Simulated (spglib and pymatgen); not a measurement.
Simulated powder pattern, Co Kα, λ = 1.79026 Å (kinematic, ideal powder, no thermal factors, no anomalous dispersion; the 14 strongest lines at most, above 1 %, up to 2θ = 90°):

| 2θ (°) | I/Imax (%) |
|---|---|
| 23.31 | 25 |
| 28.03 | 16 |
| 31.42 | 42 |
| 36.77 | 52 |
| 39.49 | 100 |
| 45.04 | 22 |
| 47.65 | 19 |
| 58.20 | 16 |
| 59.91 | 17 |
| 65.18 | 23 |
| 67.02 | 16 |
| 67.65 | 13 |
| 79.93 | 15 |
| 83.17 | 12 |

Q: Pick the candidate that matches the pattern.
A) LaScSi, I4/mmm (No. 139), a = b = 4.3532 Å, c = 16.2853 Å, α = β = γ = 90.00°
B) Nd2ScSi2, P4/mbm (No. 127), a = b = 7.3913 Å, c = 4.4316 Å, α = β = γ = 90.00°
C) Sc(CoSi)2, I4/mmm (No. 139), a = b = 3.7492 Å, c = 9.5391 Å, α = β = γ = 90.00°
D) NdScSi, I4/mmm (No. 139), a = b = 4.2883 Å, c = 15.8771 Å, α = β = γ = 90.00°

A: B, Nd2ScSi2, P4/mbm (No. 127), a = b = 7.3913 Å, c = 4.4316 Å, α = β = γ = 90.00°

Other candidates: Sc(CoSi)2, DFT-relaxed, Materials Project mp-4131; LaScSi, DFT-relaxed, Materials Project mp-1024951; NdScSi, DFT-relaxed, Materials Project mp-1077558.

Structure: Materials Project mp-20647, relaxed with DFT. (spglib and pymatgen; tolerance 0.01 Å.)
